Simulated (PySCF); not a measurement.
Constitutional and geometric isomers with formula CH5B3. All species are isolated molecules in the gas phase. One relaxed conformer stands for each flexible species; it need not be the lowest. Strings in code marks are SMILES.

The LUMO from two functionals at the same geometries (CAM-B3LYP-D3(BJ)/def2-TZVP), both in PySCF: PBE-D3(BJ)/def2-TZVP and CAM-B3LYP-D3(BJ)/def2-TZVP. 

```
species   PBE-D3(BJ)/def2-TZVP (eV)  CAM-B3LYP-D3(BJ)/def2-TZVP (eV)
--------  -------------------------  -------------------------------
`B=BBC`                       -4.91                            -2.65
`BB1BC1`                      -2.90                            -0.87
`BBB=C`                       -3.08                            -1.13
```

Over these rows, drawn at random from the members with no instability flagged (it was tested for open shells, ions and some series alone), PBE minus CAM-B3LYP-D3(BJ): mean -2.08 eV, from -2.26 eV to -1.95 eV.
